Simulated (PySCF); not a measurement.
PySCF input:

```python
from pyscf import gto, scf, dft

mol = gto.M(
    atom='''
    Ge   -1.07623954   -0.33385823    0.28248897
    F    -1.65312150    1.36401441   -0.11715138
    Br    1.44717150   -0.01985350   -0.19308514
    H    -1.33324393   -0.89779389   -1.22730481
    ''',
    basis='def2-tzvpd',
    charge=-1,
    spin=0,
    verbose=4,
)

mf = scf.RHF(mol).density_fit(auxbasis='def2-universal-jkfit')
mf.conv_tol = 1e-9
mf.max_cycle = 100
mf.max_memory = 1500
mf.kernel()
if not mf.converged:
    mf = mf.newton()
    mf.kernel(mf.make_rdm1())
mf.analyze()
```

Task: What final total energy does it print?

Result: -4747.97327 Eh (HF/def2-TZVPD).

It need not be the lowest isomer of its formula. Whether it binds its extra electron was not tested at this geometry.
